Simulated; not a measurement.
# O on Al(111): change of the work function, part 4 of 4

Aim: the work function of Al(111) at several coverages of O (fcc site), and the dipole that each adsorbate carries.

Plane-wave DFT, PBE, built-in PAW (set soft_1); PAW set soft_1.

So far, work function, upper face (eV): step 2 (the clean slab) 4.02; step 3 (37 atoms, coverage 0.111 ML, cell 3x3) 3.98; step 4 (17 atoms, coverage 0.25 ML, cell 2x2) 3.94.

## (5) The covered slab, k-mesh 6×6×1, coverage 0.5 ML (continued)

Relaxation path:

```tsv
step	energy less that of the first step (eV)	largest force component (eV/Å)
1	0.0000	1.9253
2	-0.3197	1.1689
3	-0.4916	0.1513
4	-0.4976	0.0254
5	-0.4975	0.0268
6	-0.4980	0.0054
```

Relaxation step 5 was tried and not accepted.

Forces are held to the 4 operations that the run works with; a distortion that breaks them can't arise in this run.

The atoms that moved most (Å):

```tsv
atom	dx	dy	dz	length
O18	0.000	0.004	-0.272	0.272
O17	0.000	0.004	-0.272	0.272
Al8	0.000	-0.006	-0.149	0.149
Al16	0.000	-0.006	-0.149	0.149
Al12	0.000	-0.126	0.055	0.137
Al4	0.000	-0.126	0.055	0.137
Al7	0.000	0.034	-0.041	0.054
Al15	0.000	0.034	-0.041	0.054
```

Final coordinates:

```xyz
18
Lattice="5.7276 0.0000 0.0000 2.8638 4.9602 0.0000 0.0000 0.0000 25.9446" Properties=species:S:1:pos:R:3
Al    0.0000    0.0000    9.0000
Al    1.4319    0.8267   11.3383
Al    2.8638    1.6682   13.5757
Al    0.0000   -0.1259   16.0116
Al    1.4319    2.4801    9.0000
Al    2.8638    3.3068   11.3383
Al    4.2957    4.1677   13.5821
Al    1.4319    2.4746   15.8076
Al    2.8638    0.0000    9.0000
Al    4.2957    0.8267   11.3383
Al    5.7276    1.6682   13.5757
Al    2.8638   -0.1259   16.0116
Al    4.2957    2.4801    9.0000
Al    5.7276    3.3068   11.3383
Al    7.1595    4.1677   13.5821
Al    4.2957    2.4746   15.8076
O     1.4319    0.8304   16.6723
O     4.2957    0.8304   16.6723
```

The relaxation took 6 steps and lowered the energy by 0.50 eV; the largest force on the free atoms ends at 0.0054 eV/Å.

The covered face has 4.03 eV, +0.01 eV against the clean one; the bare back face has moved by -0.21 eV, a measure of how thin the slab is.

## (6) Adsorbate added, k-mesh 12×12×1, coverage 1 ML

System of this step: Al4O (O/Al(111)). The cell holds 5 atoms: 4 Al and 1 O. Its edges and angles: a = 2.864 Å, b = 2.864 Å, c = 25.945 Å, α = 90.0°, β = 90.0°, γ = 60.0°. Vacuum lies along c.

Another coverage, to see how the dipoles act on each other as their distance changes.

Contents of input.yaml:

```yaml
crystal:
  lattice:
    - [2.8637824638, 0.0, 0.0]
    - [1.4318912319, 2.4801083646, 0.0]
    - [0.0, 0.0, 25.9445657468]
  atoms:
    - { symbol: Al, position: [0.0, 0.0, 0.3468934531] }
    - { symbol: Al, position: [0.3333333333, 0.3333333333, 0.4370190159] }
    - { symbol: Al, position: [0.6666666667, 0.6666666667, 0.5250995905] }
    - { symbol: Al, position: [0.0, 0.0, 0.6150259941] }
    - { symbol: O, position: [0.3333333333, 0.3333333333, 0.6531065469] }
kpoints:
  mp_grid: { grid: [12, 12, 1] }
hamiltonian:
  xc: pbe
  pseudopotentials: { kind: paw, paw: { folder: soft_1 } }
scf:
  occupations: { method: fermi_dirac, width: 0.1 }
  convergence: { dr2_threshold: 1.0e-08 }
efield:
  axis: 3
  dipole_correction: true
  ramp_position: 0.97
  ramp_width: 0.06
relax:
  f_tol: 0.02
  max_steps: 60
  constraints: [{ sites: [0, 1] }]
output:
  write_potential: true
  write_density: true
  volumetric_format: npy
```

Started as:

```sh
dft run input.yaml --threads 2 --pin off --max-ram 4096MiB --backend cpu --events-out ev --progress --plain --runs-dir out
```

Numbers of over 12 decimals in the logs are rounded to 6 here.

Log:

```text
[...]
Crystal: 5 atoms, lattice volume = 184.271 Å³
Basis set: ecut = 420 eV, 3615 PW (Γ), exchange–correlation on 40×40×360 points (8 copies of the dense FFT grid, shifted against one another)
Bands: 14, of which v1, the nominal top of the filled ones, is band 9 counted from 1 (8 counted from 0)
Symmetry: 6 space group operations
[...]
--- Relaxed structure (5 steps of the walk, 5 accepted, 0 SCFs on fresh bases) ---
  F+E_penalty+E_count = -2718.94125986 eV   max|allowed force component| = 2.160e-3 eV/Å
  atoms:
[...]
- { symbol: Al, position: [0.333333, 0.333333, 0.437019] }
    - { symbol: Al, position: [0.666667, 0.666667, 0.524475] }
[...]
- { symbol: O, position: [0.333333, 0.333333, 0.643791] }
[key lines of the parts left out:]
SCF converged after 7 iterations
Free energy (F): -2718.941260 eV
Fermi energy:    0.499453 eV
Dipole field:    D = -0.032059 V/Å  (p = -0.032647 e·Å, saw-weighted, corrected)
Work function:   Φ+ = 4.8355 eV   Φ− = 4.0037 eV
```

It took 10 s on 2 threads of Arm Neoverse V2, shared host; peak memory 0.31 GiB; 20 s of CPU time.

Step by step:

```tsv
step	energy less that of the first step (eV)	largest force component (eV/Å)
1	0.0000	3.7766
2	-0.3956	1.9525
3	-0.5226	0.1464
4	-0.5232	0.0663
5	-0.5236	0.0022
```

The run keeps the 6 symmetry operations that it works with, so distortions that break them were not tested.

The atoms that moved most (Å):

```tsv
atom	dx	dy	dz	length
O5	0.000	0.000	-0.242	0.242
Al4	0.000	0.000	0.025	0.025
Al3	0.000	0.000	-0.016	0.016
```

The relaxed structure:

```xyz
5
Lattice="2.8638 0.0000 0.0000 1.4319 2.4801 0.0000 0.0000 0.0000 25.9446" Properties=species:S:1:pos:R:3
Al    0.0000    0.0000    9.0000
Al    1.4319    0.8267   11.3383
Al    2.8638    1.6534   13.6073
Al    0.0000    0.0000   15.9812
O     1.4319    0.8267   16.7029
```

The relaxation took 5 steps and lowered the energy by 0.52 eV; the largest force on the free atoms ends at 0.0022 eV/Å.

The covered face has 4.84 eV, +0.82 eV against the clean one; the bare back face has moved by -0.01 eV, a measure of how thin the slab is.

## (7) Work function against coverage

This step: plane-wave DFT, PBE, built-in PAW (set soft_1); work function against coverage; PAW set soft_1.

The runs are now put side by side.

This step gave:

```yaml
work_function_of_the_clean_face: 4.020 eV
largest_change_of_the_work_function: 0.8155 eV
```

Work function of the covered face against coverage:

```tsv
coverage (adsorbates/nm²)	work function of the covered face (eV)
0.00	4.02
1.56	3.98
3.52	3.94
7.04	4.03
14.08	4.84
```

The dipole per adsorbate comes from the change of the cell's dipole. Coverage, by row:

```tsv
coverage (1/nm²)	coverage (ML)	work function (eV)	change (eV)	dipole per adsorbate, positive end outwards (debye)	mean height of the added atoms over the highest substrate atom (Å)
1.564	0.1111	3.983	-0.03729	0.015	0.7545
3.52	0.25	3.945	-0.07541	0.011	0.7565
7.04	0.5	4.029	0.009374	-0.082	0.6606
14.08	1	4.835	0.8155	-0.157	0.7217
```

## (8) What came out

```yaml
work_function_of_the_clean_face: 4.02 eV
work_function_at_0p11_ml: 3.98 eV
work_function_at_0p25_ml: 3.94 eV
work_function_at_0p5_ml: 4.03 eV
work_function_at_1_ml: 4.84 eV
dipole_per_adsorbate_at_0p11_ml_positive_end_outwards: 0.01 D
```

At the lowest coverage O changes the work function of Al(111) by under 0.15 eV, within the error of so thin a slab; the largest change, +0.82 eV, comes at higher coverage. The slab has 4 layers, at the tabulated experimental lattice constant, one starting site was run, and quantum-size effects of a slab this thin can reach one or two tenths of an eV.

[Logs are printed without paths, hosts, clocks, repeated set-up lines and the standing remarks that a program may print on its own settings, such as how far it seeks lower states.]

[Hosts, paths, dates, database ids (printed as entryN), source tags and the programs' standing remarks are cut or masked in the printed files.]

[Maps of the electrostatic potential energy from the program leave out the sawtooth potential of an applied field or a dipole correction, so their vacuum need not be flat; planar profiles and work functions include it.]
